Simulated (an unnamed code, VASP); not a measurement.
# SrNiPt (SrNiPt in the AlB2 type): VASP beside the unnamed code, part 2 of 2

Wanted: the spread between two codes on one cell, functional and k mesh. The cell is generated by rule, not measured, and may not be a known phase. The cell is taken from a series of runs on this material, whose earlier steps may have relaxed, scaled, displaced or heated it; both programs get it as it stands.

VASP 6.6.1 and the unnamed code.

So far: The starting structure; the unnamed code: relaxation of cell and atoms, PBE, pair 1; VASP: relaxation of cell and atoms, PBE, pair 1; Side by side.

## Step 5: VASP: relaxation of cell and atoms, PBE, pair 2

Level of this step: PBE, no spin polarisation; plane waves and PAW (Sr_sv, Pt, Ni); invented cell (VASP).

The relaxed volume is the usual yardstick between codes: in a stiff, nearly cubic crystal its relative difference is about their pressure difference at one cell divided by the bulk modulus.

INCAR

```
SYSTEM = SrNiPt
PREC = Accurate
ENCUT = 600
EDIFF = 1E-07
NELM = 120
ISMEAR = 1
SIGMA = 0.2
LREAL = .FALSE.
ALGO = Normal
GGA = PE
NBANDS = 21
LASPH = .TRUE.
LORBIT = 11
LWAVE = .FALSE.
LCHARG = .FALSE.
ISIF = 3
IBRION = 2
NSW = 80
EDIFFG = -0.005
GGA_COMPAT = .FALSE.
NELMIN = 4
KPAR = 2
```

POSCAR

```
SrNiPt
1.0
    4.1863540000      0.0000000000      0.0000000000
   -2.0931770000      3.6254890000      0.0000000000
    0.0000000000      0.0000000000      4.3841840000
Sr Pt Ni
1 1 1
Direct
    0.0000000000      0.0000000000      0.0000000000
    0.3333332414      0.6666664828      0.5000000000
    0.6666666207      0.3333332414      0.5000000000
```

KPOINTS

```
Automatic mesh
0
Gamma
9 9 6
0 0 0
```

The projector-augmented-wave data sets are Sr_sv, Pt and Ni (PBE family, release 64).

Launch:

```bash
mpirun -np 2 vasp_std
```

Numbers of over 12 decimals in the logs are rounded to 6 here.

The program printed:

```text
[... set-up lines as in an earlier step ...]
 entering main loop
       N       E                     dE             d eps       ncg     rms          rms(c)
DAV:   1     0.219714319257E+03    0.21971E+03   -0.15758E+04  2016   0.167E+03
DAV:   2    -0.938981403160E-01   -0.21981E+03   -0.20612E+03  2064   0.346E+02
DAV:   3    -0.154893921938E+02   -0.15395E+02   -0.14613E+02  2419   0.946E+01
DAV:   4    -0.162064555829E+02   -0.71706E+00   -0.71505E+00  3410   0.165E+01
[...]
DAV:  16    -0.146121625270E+02    0.11697E-05   -0.89247E-06  3153   0.294E-02    0.532E-03
DAV:  17    -0.146121623619E+02    0.16510E-06   -0.50096E-07  2544   0.684E-03    0.215E-03
DAV:  18    -0.146121623472E+02    0.14661E-07   -0.75708E-08  1218   0.463E-03
   1 F= -.14612162E+02 E0= -.14616476E+02  d E =-.146122E+02
[... from here on, the cycles between the ionic steps are left out ...]
   2 F= -.14612185E+02 E0= -.14616556E+02  d E =-.230920E-04
   3 F= -.14612194E+02 E0= -.14616545E+02  d E =-.311866E-04
   4 F= -.14612193E+02 E0= -.14616544E+02  d E =-.311480E-04
   5 F= -.14612198E+02 E0= -.14616563E+02  d E =-.424750E-05
   6 F= -.14612195E+02 E0= -.14616606E+02  d E =-.183219E-05
   7 F= -.14612199E+02 E0= -.14616590E+02  d E =-.587900E-05
[...]
reached required accuracy - stopping structural energy minimisation
```

Hardware: 2 MPI ranks of Intel Xeon Platinum 8559C (Emerald Rapids), shared host.

From OUTCAR (step 5):

```text
  Total        0.0050927      0.0050927      0.0049884      0.0000000     -0.0000000      0.0000000
  in kB        0.1225647      0.1225647      0.1200529      0.0000000     -0.0000000      0.0000000
  external PRESSURE =       0.1217275 kB  Pullay stress =       0.0000000 kB

 POSITION                                       TOTAL-FORCE (eV/Angst)
 -----------------------------------------------------------------------------------
      0.00000      0.00000      0.00000         0.000000      0.000000      0.000000
      0.00000      2.41857      2.19027        -0.000000      0.000000      0.000000
      2.09454      1.20928      2.19027        -0.000000     -0.000000     -0.000000
 -----------------------------------------------------------------------------------
    total drift:                               -0.000002      0.000174     -0.000000

  FREE ENERGIE OF THE ION-ELECTRON SYSTEM (eV)
  ---------------------------------------------------
  free  energy   TOTEN  =       -14.6121993742 eV

  energy  without entropy=      -14.6253711652  energy(sigma->0) =      -14.61658997

[... 1 part as in an earlier step ...]

[... 3 further parts left out ...]
[key lines of the parts left out:]
E-fermi :   4.6032
```

## Step 6: unnamed code: relaxation of cell and atoms, PBE, pair 2

The same cell, functional, mesh and smearing now go to the unnamed code, which takes its cutoff from its data sets.

The cell is taken from a series of runs on this material, whose earlier steps may have relaxed, scaled, displaced or heated it; both programs get it as it stands.

input.yaml

```yaml
crystal:
  lattice:
    - [4.1863537763, 0.0, 0.0]
    - [-2.0931768881, 3.6254887195, 0.0]
    - [0.0, 0.0, 4.3841844234]
  atoms:
    - { symbol: Sr, position: [0.0, 0.0, 0.0] }
    - { symbol: Pt, position: [0.3333333333, 0.6666666667, 0.5] }
    - { symbol: Ni, position: [0.6666666667, 0.3333333333, 0.5] }
kpoints:
  mp_grid: { grid: [9, 9, 6] }
hamiltonian:
  xc: pbe
  pseudopotentials: { kind: paw, paw: { folder: soft_1 } }
scf:
  occupations: { method: methfessel_paxton, width: 0.2 }
output:
  forces: true
  stress: true
  eigenvalues: true
relax:
  adjacent_minimum: "off"
  f_tol: 0.001
  max_steps: 60
  cell: { stress_tol: 0.01 }
```

Launch:

```bash
dft run input.yaml --threads 4 --pin off --max-ram 12288MiB --backend cpu --events-out ev --progress --plain --runs-dir out
```

The program printed:

```text
[...]
Crystal: 3 atoms, lattice volume = 66.541 Å³
Basis set: ecut = 420 eV, 1281 PW (Γ), exchange–correlation on 60×60×60 points (8 copies of the dense FFT grid, shifted against one another)
Bands: 28, of which v1, the nominal top of the filled ones, is band 23 counted from 1 (22 counted from 0)
Symmetry: 12 space group operations
[...]
k-points: 48 of 486 (time reversal used)
[...]
--- Relaxed structure (4 steps of the walk, 4 accepted, 1 SCFs on fresh bases) ---
[...]
cell:  # Å, volume = 66.4829 Å³
    - [4.187858, -2.8877792624325417e-11, 0]
    - [-2.093929, 3.626791, 0]
    - [0, -1.0023850344749058e-19, 4.377192]
  atoms:
    - { symbol: Sr, position: [0, 0, 0] }
    - { symbol: Pt, position: [0.333333, 0.666667, 0.5] }
    - { symbol: Ni, position: [0.666667, 0.333333, 0.5] }
[key lines of the parts left out:]
SCF converged after 10 iterations
Free energy (F): -21910.082899 eV
Fermi energy:    11.652146 eV
P = ⅓ Tr σ = 0.0001 GPa (0.001 kbar)
```

Wall time 10 s (4 threads of Intel Xeon Platinum 8488C (Sapphire Rapids), shared host); peak memory 0.51 GiB.

## Step 7: Differences

What differs besides the data sets and the points named for the pairs above, as far as they apply: the data sets hold 46 valence electrons in the unnamed code (on its PAW soft_1 files) and 30 in VASP. Total energies have different zeros and are not compared.

Both answers:

| quantity | unnamed code | VASP | difference |
| --- | --- | --- | --- |
| volume (Å³) | 66.48 | 66.57 | -0.13 % |
| edge a after relaxation, in the typed setting (Å) | 4.188 | 4.189 | -0.03 % |
| edge c after relaxation, in the typed setting (Å) | 4.377 | 4.380 | -0.08 % |

## Step 8: VASP: zone-centre phonons, PBE

Second derivatives magnify differences that forces hide, and they need a tight electronic threshold.

INCAR

```
SYSTEM = SrNiPt
PREC = Accurate
ENCUT = 600
EDIFF = 1E-08
NELM = 120
ISMEAR = 1
SIGMA = 0.2
LREAL = .FALSE.
ALGO = Normal
GGA = PE
NBANDS = 21
LASPH = .TRUE.
LORBIT = 11
LWAVE = .FALSE.
LCHARG = .FALSE.
ISIF = 2
IBRION = 8
GGA_COMPAT = .FALSE.
KPAR = 2
```

POSCAR

```
SrNiPt
1.0
    4.1878580685      0.0000000000      0.0000000000
   -2.0939290342      3.6267914748      0.0000000000
    0.0000000000      0.0000000000      4.3771918352
Sr Pt Ni
1 1 1
Direct
    0.0000000000      0.0000000000      0.0000000000
    0.3333333333      0.6666666667      0.5000000000
    0.6666666667      0.3333333333      0.5000000000
```

KPOINTS

```
Automatic mesh
0
Gamma
4 4 4
0 0 0
```

Launch:

```bash
mpirun -np 2 vasp_std
```

The program printed:

```text
[... set-up lines as in an earlier step ...]
 entering main loop
       N       E                     dE             d eps       ncg     rms          rms(c)
DAV:   1     0.217266998316E+03    0.21727E+03   -0.15610E+04   504   0.165E+03
DAV:   2    -0.994683376894E+00   -0.21826E+03   -0.20258E+03   529   0.345E+02
DAV:   3    -0.155111530769E+02   -0.14516E+02   -0.14033E+02   609   0.940E+01
DAV:   4    -0.162249528809E+02   -0.71380E+00   -0.71222E+00   806   0.167E+01
[...]
DAV:  16    -0.146192710331E+02    0.78173E-06   -0.53895E-06   730   0.371E-02    0.340E-03
DAV:  17    -0.146192709911E+02    0.42029E-07   -0.27229E-07   599   0.321E-03    0.129E-03
DAV:  18    -0.146192709904E+02    0.71850E-09   -0.60751E-08   682   0.338E-03
   1 F= -.14619271E+02 E0= -.14624771E+02  d E =0.165006E-01
 Linear response reoptimize wavefunctions to high precision
DAV:   1    -0.146192709699E+02    0.20447E-07   -0.61960E-09   513   0.938E-04
DAV:   2    -0.146192709699E+02    0.65029E-10   -0.49790E-10   302   0.165E-04
 Linear response DOF=           6
 Linear response progress:
[...]
RMM:  13    -0.184596641992E+00   -0.70622E-07    0.45343E-08  3010   0.711E-05    0.637E-06
RMM:  14    -0.184596667543E+00   -0.25551E-07   -0.14100E-08  3088   0.367E-05    0.641E-06
RMM:  15    -0.184596672522E+00   -0.49793E-08    0.70489E-09  2998   0.213E-05    0.228E-06
 first order change of Fermi-energy  -0.77937E-03
 force on displaced ion       3 direction 1 : -10.668   0.009   0.000
 Linear response progress:
  Degree of freedom:   6/  6
       N       E                     dE             d eps       ncg     rms          rms(c)
RMM:   1    -0.197074553984E+00   -0.19707E+00   -0.13129E-01   897   0.221E+00
RMM:   2    -0.191664907304E+00    0.54096E-02   -0.57404E-03   768   0.625E-01    0.238E-01
RMM:   3    -0.191470792785E+00    0.19411E-03   -0.45752E-04   876   0.140E-01    0.137E-01
RMM:   4    -0.191844243103E+00   -0.37345E-03   -0.39450E-04   905   0.110E-01    0.164E-02
[...]
RMM:  14    -0.191889184330E+00   -0.40830E-07   -0.22554E-08  1248   0.562E-05    0.207E-05
RMM:  15    -0.191889173368E+00    0.10962E-07    0.14298E-07  1246   0.304E-05    0.129E-05
RMM:  16    -0.191889167709E+00    0.56591E-08   -0.26366E-08  1190   0.199E-05    0.693E-06
 first order change of Fermi-energy   0.47044E-03
 force on displaced ion       3 direction 3 :  -0.000   0.000  -4.079
 Linear response finished
```

From OUTCAR (step 8):

```text
  Total        0.1317913      0.1317913     -0.0495552      0.0000000      0.0000000      0.0000000
  in kB        3.1760492      3.1760492     -1.1942346      0.0000000      0.0000000      0.0000000
  external PRESSURE =       1.7192880 kB  Pullay stress =       0.0000000 kB

 POSITION                                       TOTAL-FORCE (eV/Angst)
 -----------------------------------------------------------------------------------
      0.00000      0.00000      0.00000        -0.000000     -0.000000      0.000000
     -0.00000      2.41786      2.18860         0.000000     -0.000000      0.000000
      2.09393      1.20893      2.18860        -0.000000      0.000000      0.000000
 -----------------------------------------------------------------------------------
    total drift:                               -0.000002      0.000001      0.000000

[... 2 further parts left out ...]
```

## Step 9: unnamed code: zone-centre phonons, PBE

The same cell, functional, mesh and smearing now go to the unnamed code, which takes its cutoff from its data sets.

The cell is taken from a series of runs on this material, whose earlier steps may have relaxed, scaled, displaced or heated it; both programs get it as it stands.

input.yaml

```yaml
crystal:
  lattice:
    - [4.1878580685, 0.0, 0.0]
    - [-2.0939290342, 3.6267914748, 0.0]
    - [0.0, 0.0, 4.3771918352]
  atoms:
    - { symbol: Sr, position: [0.0, 0.0, 0.0] }
    - { symbol: Pt, position: [0.3333333333, 0.6666666667, 0.5] }
    - { symbol: Ni, position: [0.6666666667, 0.3333333333, 0.5] }
kpoints:
  mp_grid: { grid: [4, 4, 4] }
hamiltonian:
  xc: pbe
  pseudopotentials: { kind: paw, paw: { folder: soft_1 } }
scf:
  occupations: { method: methfessel_paxton, width: 0.2 }
output:
  eigenvalues: true
phonons:
  method: dfpt
  qmesh: [2, 2, 2]
  temperatures: { t_max: 1000, t_step: 50 }
  qpath:
    path:
      - [[0.0, 0.0, 0.0], [0.5, 0.0, 0.0], [0.33333333, 0.33333333, 0.0], [0.0, 0.0, 0.0], [0.0, 0.0, 0.5], [0.5, 0.0, 0.5], [0.33333333, 0.33333333, 0.5], [0.0, 0.0, 0.5]]
      - [[0.5, 0.0, 0.5], [0.5, 0.0, 0.0]]
      - [[0.33333333, 0.33333333, 0.5], [0.33333333, 0.33333333, 0.0]]
    npoints: 10
```

Launch:

```bash
dft run input.yaml --threads 4 --pin off --max-ram 12288MiB --backend cpu --events-out ev --progress --plain --runs-dir out
```

The program printed:

```text
[...]
largest difference from the sums on the solved wave vectors: F 8.87e-2 eV, S 1.21e-4 and C_V 3.23e-5 eV/K
  zero-point energy: 0.072955 eV/cell   skipped modes (ω ≤ 0): 3   left out of the sums: 7.35e-5 of the cell's modes: C_V's classical limit lies that fraction below 3 k_B per atom; for a crystal, a wire or a layer, F and S can be off by more, and a phonons.interpolated_qmesh denser along its periods is the remedy for the sampling
[key lines of the parts left out:]
SCF converged after 15 iterations
Free energy (F): -21910.090141 eV
Fermi energy:    11.662030 eV
```

It took 20 s on 4 threads of Intel Xeon Platinum 8488C (Sapphire Rapids), shared host; peak memory 0.66 GiB.

## Step 10: Side by side

What differs besides the data sets and the points named for the pairs above, as far as they apply: VASP's run holds the zone centre alone; the data sets hold 46 valence electrons in the unnamed code (on its PAW soft_1 files) and 30 in VASP. Total energies have different zeros and are not compared.

The two programs side by side:

| quantity | unnamed code | VASP | difference |
| --- | --- | --- | --- |
| optical mode 1 to 2 (cm⁻¹) | 96.2 | 97.0 | -0.88 % |
| optical mode 3 (cm⁻¹) | 120.2 | 120.7 | -0.46 % |
| optical mode 4 (cm⁻¹) | 152.4 | 152.9 | -0.32 % |
| optical mode 5 to 6 (cm⁻¹) | 246.6 | 249.2 | -1.03 % |

Modes are paired by rising frequency, not by their patterns, so a pair may set unlike modes beside each other; they are those without the splitting of longitudinal modes.

## Step 11: Outcome

```json
{"difference in volume (relaxation of cell and atoms, PBE, pair 1)": "-0.15 %", "difference in volume (relaxation of cell and atoms, PBE, pair 2)": "-0.13 %", "r.m.s. difference of the optical zone-centre modes, each program's sorted by frequency (zone-centre phonons, PBE)": "1.6 cm⁻¹", "difference in optical mode 5 to 6 (zone-centre phonons, PBE)": "-1.0 %"}
```

What this shows: The difference in volume is -0.15 % (relaxation of cell and atoms, PBE, pair 1), within the 1.2 % picked in this series as the mark of a large difference, as far as the stopping tolerances let one tell. The data sets hold unlike numbers of valence electrons (46 in the unnamed code and 30 in VASP), so part of the differences may come from the potentials. Among the rows given in per cent, the largest difference of the zone-centre phonons, PBE pair is in optical mode 5 to 6, -1.0 %. 1 further pair of this series is not shown here. Such differences can come from data sets, numerical settings and the points named under the comparisons, not from the functional's error against experiment.

[Lines on the potential files, build, host, timing and source positions are cut from VASP's logs without a mark.]

[Logs are printed without paths, hosts, clocks, repeated set-up lines and the standing remarks that a program may print on its own settings, such as how far it seeks lower states.]

[Hosts, paths, dates, database ids (printed as entryN), source tags and the programs' standing remarks are cut or masked in the printed files.]

[VASP runs that did not converge can be left out without a line of their own.]
